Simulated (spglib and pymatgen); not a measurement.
# Eu3Pd2: one structure

A powder of Eu3Pd2 is trigonal.

Simulated powder pattern, Cu Kα, λ = 1.54184 Å (kinematic, ideal powder, no thermal factors, no anomalous dispersion; the 18 strongest lines at most, above 1 %, up to 2θ = 90°):

| 2θ (°) | I/Imax (%) |
|---|---|
| 12.29 | 16 |
| 28.12 | 35 |
| 30.29 | 61 |
| 30.59 | 23 |
| 30.99 | 32 |
| 31.62 | 100 |
| 33.95 | 65 |
| 36.49 | 69 |
| 36.83 | 68 |
| 49.10 | 24 |
| 51.37 | 18 |
| 52.15 | 19 |
| 52.96 | 13 |
| 53.28 | 18 |
| 54.78 | 15 |
| 68.15 | 13 |
| 69.07 | 13 |
| 72.52 | 14 |

Q: Index the lines and give the lattice centring and cell parameters.

A: Centring R, a = 9.148 Å, b = 9.148 Å, c = 17.313 Å, α = 90.00°, β = 90.00°, γ = 120.00°. Lines: 12.29° (1 0 -1 1), 28.12° (0 1 -1 5), 30.29° (2 1 -3 1)+(3 -1 -2 1), 30.59° (0 2 -2 4), 30.99° (0006), 31.62° (1 2 -3 2)+(3 -2 -1 2), 33.95° (3 0 -3 0), 36.49° (3 -1 -2 4)+(2 1 -3 4), 36.83° (1 1 -2 6)+(2 -1 -1 6), 49.10° (4 -1 -3 5)+(3 1 -4 5), 51.37° (5 -3 -2 2)+(2 3 -5 2), 52.15° (3 -2 -1 8)+(1 2 -3 8), 52.96° (1 4 -5 0)+(4 1 -5 0), 53.28° (0 4 -4 5), 54.78° (3 2 -5 4)+(5 -2 -3 4), 68.15° (1 1 -2 12)+(2 -1 -1 12), 69.07° (4 -3 -1 10)+(1 3 -4 10), 72.52° (4 0 -4 10). The structure behind the pattern has space group R-3, hexagonal axes (No. 148); the lines alone need not fix it.

Coordinates from mp-1105286 of the Materials Project (computed, not measured). Analysis: spglib and pymatgen, 0.01 Å.
